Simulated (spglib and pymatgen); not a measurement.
```cif
data_Ba12Ir12O36
_chemical_formula_sum 'Ba12 Ir12 O36'
_space_group_name_H-M_alt 'C2/m'
_space_group_IT_number 12
_space_group_name_Hall '-C 2y'
_cell_length_a 10.12578
_cell_length_b 5.79244
_cell_length_c 14.97435
_cell_angle_alpha 90.000
_cell_angle_beta 103.385
_cell_angle_gamma 90.000
loop_
_atom_site_label
_atom_site_type_symbol
_atom_site_symmetry_multiplicity
_atom_site_Wyckoff_symbol
_atom_site_fract_x
_atom_site_fract_y
_atom_site_fract_z
_atom_site_occupancy
Ba1 Ba 4 i 0.23020 0.00000 0.75090 1
Ba2 Ba 4 i 0.36610 0.00000 0.07420 1
Ba3 Ba 4 i 0.14720 0.00000 0.42350 1
Ir1 Ir 4 i 0.07670 0.00000 0.17450 1
Ir2 Ir 2 a 0.00000 0.00000 0.00000 1
Ir3 Ir 4 i 0.46180 0.00000 0.32570 1
Ir4 Ir 2 d 0.00000 0.50000 0.50000 1
O1 O 4 i 0.28330 0.00000 0.23070 1
O2 O 8 j 0.04480 0.24900 0.26120 1
O3 O 4 i 0.38450 0.50000 0.09550 1
O4 O 8 j 0.11350 0.24010 0.08390 1
O5 O 8 j 0.10280 0.26740 0.59320 1
O6 O 4 i 0.35820 0.00000 0.57700 1
```

How many optical modes are there at Γ, of which symmetry, and which show in IR and Raman spectra?

Point group 2/m, 30 atoms in the primitive cell, 90 modes. Γ = 25Ag + 17Bg + 19Au + 29Bu. Acoustic: Au + 2Bu. IR active: 18Au + 27Bu. Raman active: 25Ag + 17Bg. Silent: none. (Labels as in phonopy's character tables, standard setting.)

Can this crystal be polar, piezoelectric or chiral, and how many independent tensor components has it?


| Quantity | Value |
|---|---|
| Point group | 2/m |
| Centre of inversion | yes |
| Chiral (Sohncke) group | no |
| Spontaneous polarisation | forbidden |
| Dielectric tensor | 4 independent; non-zero ε11, ε22, ε33, ε13 |
| Piezoelectric tensor | all zero |
| Elastic tensor | 13 independent; non-zero C11, C12, C13, C15, C22, C23, C25, C33, C35, C44, C46, C55, C66 |

(Cartesian frame: b along y, a along x; Voigt indices.)

Structure: Materials Project mp-542897, relaxed with DFT. (spglib and pymatgen; tolerance 0.01 Å.)
